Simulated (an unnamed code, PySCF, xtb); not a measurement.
Bond stretch in SH (cation, charge +1), lowest singlet found (which spin is the ground state isn't settled by this scan). Each curve is given relative to its own lowest point between 1.12 and 1.63 Å, where full CI is lowest.

| R / Å | A | B | C | D |
|---|---|---|---|---|
| 0.98 | 139.5 | 141.1 | 138.6 | 147.8 |
| 1.06 | 69.1 | 75.2 | 73.4 | 78.8 |
| 1.12 | 37.8 | 43.5 | 42.0 | 45.3 |
| 1.18 | 18.5 | 22.5 | 21.4 | 23.3 |
| 1.23 | 8.7 | 11.2 | 10.4 | 11.5 |
| 1.28 | 3.1 | 4.3 | 3.8 | 4.4 |
| 1.33 | 0.5 | 0.8 | 0.6 | 0.8 |
| 1.37 | 0.0 | 0.0 | 0.0 | 0.0 |
| 1.42 | 1.0 | 0.9 | 1.1 | 0.9 |
| 1.47 | 3.3 | 3.4 | 3.9 | 3.6 |
| 1.55 | 9.0 | 9.9 | 10.8 | 10.3 |
| 1.63 | 16.6 | 18.4 | 19.6 | 18.9 |
| 1.73 | 27.8 | 30.6 | 32.0 | 31.1 |
| 1.82 | 38.5 | 42.1 | 43.7 | 42.5 |
| 1.98 | 56.7 | 62.3 | 64.2 | 62.4 |
| 2.19 | 77.3 | 86.2 | 88.3 | 85.9 |
| 2.40 | 94.0 | 105.8 | 108.1 | 105.8 |
| 2.68 | 110.6 | 124.9 | 127.7 | 126.7 |
| 2.97 | 121.8 | 137.3 | 140.7 | 142.6 |
| 3.38 | 130.1 | 145.7 | 149.8 | 157.0 |
| 3.91 | — | 149.0 | 153.5 | 166.1 |

Energies in mEh.

Problem. Assign the columns to these levels of theory: full CI/cc-pVTZ, frozen core (unnamed code); GFN1-xTB (xtb 6.7.1); SC NEVPT2 on CASSCF(6,5)/cc-pVTZ, frozen core (unnamed code); restricted B3LYP/6-31G*, spherical d in PySCF.

Solution. A is GFN1-xTB; B is NEVPT2; C is FCI; D is RKS-B3LYP/6-31G*.

Dashes: no converged value, or the column stops at the first point that the program doubted or that broke a chosen test of continuity, which isn't proof of a fault.

The scan ran from 0.98 to 4.60 Å; beyond the distances shown full CI changes its symmetry label. The restricted form behind RKS-B3LYP/6-31G* keeps the bonding electrons paired and can't separate into open-shell fragments. Also computed but left out beside FCI, since their determinant holds another spin at the minimum (<S²> over 0.7 above the pure value): UHF, UMP2, UCCSD, UCCSD(T), UKS-PBE, UKS-B3LYP, UKS-B3LYP/6-31G*, UHF/3-21G, UHF/LANL2DZ, UKS-LDA (SVWN5)/6-31G*.
